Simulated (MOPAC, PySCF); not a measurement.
C4H5NO, SMILES `C/C(O)=C/C#N`, neutral singlet in the gas phase. 

Cartesian coordinates (Å):
```xyz
11

C     -1.5206    -0.2629     0.5876
C     -0.1676     0.1743     0.1633
O      0.0421     1.4758     0.3946
C      0.7497    -0.6351    -0.3904
C      2.0138    -0.1156    -0.7599
N      3.0144     0.3795    -1.0323
H     -1.6522    -0.0701     1.6529
H     -1.6715    -1.3208     0.3919
H     -2.2773     0.3146     0.0555
H      0.9301     1.7389     0.1105
H      0.5391    -1.6785    -0.5590
```
Charge 0, multiplicity 1.

All levels are single points at this geometry (CAM-B3LYP-D3(BJ)/def2-TZVP); Pople sets use spherical d functions. Orbital energies aren't observables, and empty levels follow the basis.

CAM-B3LYP-D3(BJ)/def2-TZVP in PySCF gives gap (eV) = 8.90.

Estimate the gap (eV) from each of these levels: PBE-D3(BJ)/def2-TZVP in PySCF; PBE/6-31G* in PySCF; SVWN5/6-31G* in PySCF; PM3 in MOPAC; PM6 in MOPAC.


| level | gap (eV) |
|---|---|
| PBE-D3(BJ)/def2-TZVP in PySCF | 4.40 |
| PBE/6-31G* in PySCF | 4.43 |
| SVWN5/6-31G* in PySCF | 4.39 |
| PM3 in MOPAC | 9.79 |
| PM6 in MOPAC | 9.99 |
